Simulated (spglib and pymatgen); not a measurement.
# LuAl₇Au₃ in R-3c

Space group R-3c, hexagonal axes (No. 167); a = b = 8.008 Å, c = 20.879 Å, α = β = 90.00°, γ = 120.00°

```
atom  site  symmetry       x       y       z
----  ----  --------  ------  ------  ------
Lu      6b       -3.  0.0000  0.0000  0.0000
Al     36f         1  0.1954  0.2054  0.1371
Al      6a        32  0.0000  0.0000  0.2500
Au     18e        .2  0.3261  0.3261  0.2500
```

Problem. What layers does a cut along (001) meet, and what is the surface unit cell?

Solution. Surface mesh 8.008 Å × 8.008 Å, angle 120.0°, area 55.54 Å². The stacking repeats (up to a lateral shift) every 6.960 Å. Layers (atoms within 0.1 Å grouped), per mesh:

| layer | height (Å) | atoms | gap to next (Å) |
|---|---|---|---|
| 1 | 0.00 | Al Au3 | 1.12 |
| 2 | 1.12 | Al3 | 0.62 |
| 3 | 1.74 | Lu | 0.62 |
| 4 | 2.36 | Al3 | 1.12 |
| 5 | 3.48 | Al Au3 | 1.12 |
| 6 | 4.60 | Al3 | 0.62 |
| 7 | 5.22 | Lu | 0.62 |
| 8 | 5.84 | Al3 | 1.12 |

Structure: Materials Project mp-16620, relaxed with DFT. By spglib and pymatgen, symprec 0.01 Å.
